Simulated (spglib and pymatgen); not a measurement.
Ca$_{4}$YB$_{3}$O$_{10}$ in Cm

```cif
data_B6Ca8O20Y2
_chemical_formula_sum 'Ca8 Y2 B6 O20'
_space_group_name_H-M_alt 'Cm'
_space_group_IT_number 8
_space_group_name_Hall 'C -2y'
_cell_length_a 8.13859
_cell_length_b 16.11515
_cell_length_c 3.56470
_cell_angle_alpha 90.000
_cell_angle_beta 101.220
_cell_angle_gamma 90.000
loop_
_atom_site_label
_atom_site_type_symbol
_atom_site_symmetry_multiplicity
_atom_site_Wyckoff_symbol
_atom_site_fract_x
_atom_site_fract_y
_atom_site_fract_z
_atom_site_occupancy
Ca1 Ca 4 b 0.06080 0.38730 0.27750 1
Ca2 Ca 4 b 0.43900 0.31810 0.94890 1
Y1 Y 2 a 0.20110 0.00000 0.60540 1
B1 B 2 a 0.32850 0.50000 0.90470 1
B2 B 4 b 0.25260 0.19420 0.52340 1
O1 O 4 b 0.11590 0.14210 0.52600 1
O2 O 2 a 0.37200 0.00000 0.18440 1
O3 O 4 b 0.24180 0.42550 0.85690 1
O4 O 2 a 0.00260 0.00000 0.99960 1
O5 O 4 b 0.23430 0.26900 0.32900 1
O6 O 4 b 0.41020 0.17180 0.72080 1
```

Q: Decompose the zone-centre vibrations into irreducible representations and say which are IR or Raman active.

A: Point group m, 18 atoms in the primitive cell, 54 modes. Γ = 29A' + 25A''. Acoustic: 2A' + A''. IR active: 27A' + 24A''. Raman active: 27A' + 24A''. Silent: none. (Labels as in phonopy's character tables, standard setting.)

Coordinates from mp-1214020 of the Materials Project (computed, not measured). Worked out with spglib and pymatgen to 0.01 Å.
